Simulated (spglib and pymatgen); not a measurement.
Film: Zr3Hg, Pm-3n (No. 223), a = b = c = 5.5912 Å, α = β = γ = 90.00°.

Substrate: Si, Fd-3m, origin choice 1 (No. 227), a = b = c = 5.4437 Å, α = β = γ = 90.00°; face (001).

Question: How well do low-index faces of Zr3Hg match Si (001)? Give a small common cell within about 3 % in length and 1 % in angle.

Answer: Several could match; the one computed here: lattice matching after Zur and McGill, cells up to 250 Å², about 3 % in length and 1 % in angle, strain as put on the film; geometry alone, chemistry at the interface ignored.

| film face | film meshes | substrate meshes | area (Å²) | side 1 (Å) | side 2 (Å) | angle (°) | strain 1 (%) | strain 2 (%) |
|---|---|---|---|---|---|---|---|---|
| (001) | 1 | 2 | 29.6 | 5.44 | 5.44 | 90.0 | -2.6 | -2.6 |
| (110) | none | – | – | – | – | – | – | – |
| (111) | 4 | 14 | 207.4 | 7.70 | 26.94 | 90.0 | -2.6 | -1.6 |
| (211) | 2 | 10 | 148.2 | 7.70 | 19.25 | 90.0 | -2.6 | -0.6 |

Si: Structure: Materials Project mp-149, relaxed with DFT.

Coordinates from mp-1630 of the Materials Project (computed, not measured). Analysis: spglib and pymatgen, 0.01 Å.
